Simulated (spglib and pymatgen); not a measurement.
Space group P-62m (No. 189); a = 7.724 Å, b = 7.724 Å, c = 4.026 Å, α = 90.00°, β = 90.00°, γ = 120.00°

```csv
atom,site,symmetry,x,y,z
Ce,3g,m2m,0.4109,0.4109,0.5000
Rh,1b,-62m,0.0000,0.0000,0.5000
Rh,2c,-6..,0.3333,0.6667,0.0000
Pb,3f,m2m,0.0000,0.2579,0.0000
```

In a 2×2×2 supercell of the conventional cell, repeated periodically, the Rh atom at (0.0000, 0.0000, 0.5000) of the first cell is replaced by Sc; no atom relaxes.

Q: Which space group has the crystal after this change?

A: Hexagonal, point group -6m2 (order 12, from 12), Pearson symbol hP72. (No energy is implied.) Sites in one of the equivalent settings:

Space group P-62m (No. 189); a = b = 15.448 Å, c = 8.053 Å, α = β = 90.00°, γ = 120.00°

```json
[
 {"atom": "Ce", "site": "3f", "symmetry": "m2m", "x": "0.2055", "y": "0.2055", "z": "0.0000"},
 {"atom": "Ce", "site": "3g", "symmetry": "m2m", "x": "0.2055", "y": "0.2055", "z": "0.5000"},
 {"atom": "Ce", "site": "6j", "symmetry": "m..", "x": "0.2945", "y": "0.5000", "z": "0.0000"},
 {"atom": "Ce", "site": "6k", "symmetry": "m..", "x": "0.2945", "y": "0.5000", "z": "0.5000"},
 {"atom": "Ce", "site": "3f", "symmetry": "m2m", "x": "0.0000", "y": "0.2945", "z": "0.0000"},
 {"atom": "Ce", "site": "3g", "symmetry": "m2m", "x": "0.7055", "y": "0.7055", "z": "0.5000"},
 {"atom": "Sc", "site": "1a", "symmetry": "-62m", "x": "0.0000", "y": "0.0000", "z": "0.0000"},
 {"atom": "Rh", "site": "1b", "symmetry": "-62m", "x": "0.0000", "y": "0.0000", "z": "0.5000"},
 {"atom": "Rh", "site": "3f", "symmetry": "m2m", "x": "0.0000", "y": "0.5000", "z": "0.0000"},
 {"atom": "Rh", "site": "3g", "symmetry": "m2m", "x": "0.5000", "y": "0.5000", "z": "0.5000"},
 {"atom": "Rh", "site": "12l", "symmetry": "1", "x": "0.1667", "y": "0.3333", "z": "0.2500"},
 {"atom": "Rh", "site": "4h", "symmetry": "3..", "x": "0.3333", "y": "0.6667", "z": "0.2500"},
 {"atom": "Pb", "site": "6i", "symmetry": "..m", "x": "0.3711", "y": "0.3711", "z": "0.2500"},
 {"atom": "Pb", "site": "12l", "symmetry": "1", "x": "0.1289", "y": "0.5000", "z": "0.2500"},
 {"atom": "Pb", "site": "6i", "symmetry": "..m", "x": "0.8711", "y": "0.8711", "z": "0.2500"}
]
```

Coordinates from mp-1079682 of the Materials Project (computed, not measured). By spglib and pymatgen, symprec 0.01 Å.
